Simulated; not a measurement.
The Si–Si–Si angle in a series of structures.

Cell A: a sheet of composition Si2 laid out as a (111) plane of Si (diamond, Fd-3m), 2 atoms, hexagonal cell of 3.87 Å (13.0 Å²), symmetry P-3m1 within 0.02 Å, 0.5 Å thick under 16 Å of vacuum, in-plane vectors held at the crystal's; planes from bottom to top: Si × 2; all atoms within 0.5 Å of the crystal's sites, in a cell too small to show a reconstruction, which faces of such crystals often take at lower energy; a model cell; spin state with PBE: run without spin, k-point mesh 9×9×1.
```
CELL_PARAMETERS angstrom
      3.86767     0.00000     0.00000
     -1.93383     3.34950     0.00000
      0.00000     0.00000    16.78358
ATOMIC_POSITIONS crystal
  Si 0.00000 0.00000 0.48652
  Si 0.33333 0.66667 0.51348
```

Cell B: a slab of Si (diamond, Fd-3m) cut along (111), 4 atoms, hexagonal cell of 3.87 Å (13.0 Å²), symmetry P-3m1 within 0.02 Å, 3.8 Å thick under 16 Å of vacuum, in-plane vectors held at the crystal's; planes from bottom to top: Si × 4; all atoms within 0.5 Å of the crystal's sites, in a cell too small to show a reconstruction, which faces of such crystals often take at lower energy; spin state with PBE: run without spin, k-point mesh 9×9×1.
```
Si
1.0
    3.86767     0.00000     0.00000
   -1.93383     3.34950     0.00000
    0.00000     0.00000    19.92794
Si
4
Direct
  0.00000   0.00000   0.40341
  0.33333   0.66667   0.43658
  0.33333   0.66667   0.56342
  0.66667   0.33333   0.59659
```

Cell C: a slab of Si (diamond, Fd-3m) cut along (111), 6 atoms, hexagonal cell of 3.87 Å (13.0 Å²), symmetry P-3m1 within 0.02 Å, 7.0 Å thick under 16 Å of vacuum, in-plane vectors held at the crystal's; planes from bottom to top: Si × 6; all atoms within 0.5 Å of the crystal's sites, in a cell too small to show a reconstruction, which faces of such crystals often take at lower energy; spin state with PBE: moments up on 1 and down on 1 atoms, net moment 0.0 μB a cell, k-point mesh 9×9×1.
```
CELL_PARAMETERS angstrom
      3.86767     0.00000     0.00000
     -1.93383     3.34950     0.00000
      0.00000     0.00000    23.07230
ATOMIC_POSITIONS crystal
  Si 0.00529 0.00798 0.34888
  Si 0.33862 0.67467 0.37912
  Si 0.33704 0.67338 0.48407
  Si 0.67036 0.34003 0.51728
  Si 0.67112 0.33925 0.62224
  Si 0.00449 0.00594 0.65248
```
Directions of the spins with PBE, in the order of the atoms (0 for none): + 0 0 0 0 -.

Cell D: a slab of Si (diamond, Fd-3m) cut along (111), 8 atoms, hexagonal cell of 3.87 Å (13.0 Å²), symmetry P-3m1 within 0.02 Å, 10.1 Å thick under 16 Å of vacuum, in-plane vectors held at the crystal's; planes from bottom to top: Si × 8; all atoms within 0.5 Å of the crystal's sites, in a cell too small to show a reconstruction, which faces of such crystals often take at lower energy; spin state with PBE: parallel moments, net moment 1.7 μB a cell, k-point mesh 9×9×1.
```xyz
8
Lattice="3.8677 0.0000 0.0000 -1.9338 3.3495 0.0000 0.0000 0.0000 26.2167" Properties=species:S:1:pos:R:3 pbc="T T T"
Si    -0.0030     0.0221     8.0652
Si    -0.0030     2.2551     8.7566
Si    -0.0079     2.2543    11.1511
Si     1.9258     1.1378    11.9261
Si     1.9278     1.1397    14.3073
Si    -0.0061     0.0231    15.0828
Si    -0.0107     0.0206    17.4774
Si    -0.0108     2.2536    18.1693
```

Plane-wave PAW calculations with the program, its PAW set soft_1. Each column's cells are at rest at that level; cells on a host keep its relaxed lattice. The structures are the rest points that the relaxations reached, not proven lowest. The meshes named are those of the closing points. Atoms count as bonded under 1.18 times the sum of their covalent radii (1.35 for H and a metal); two metal atoms count in their first shell alone, and not where both have two or more other neighbours (but for close pairs of Ga, In, Hg or Tl). Mean, with the range where angles differ.

Values (°):

| cell | PBE |
|---|---|
| A | 116.2 |
| B | 110.4 (106.5 to 112.3) |
| C | 109.9 (107.2 to 111.5) |
| D | 109.8 (107.1 to 111.6) |

With PBE the value is lowest for D and highest for A.
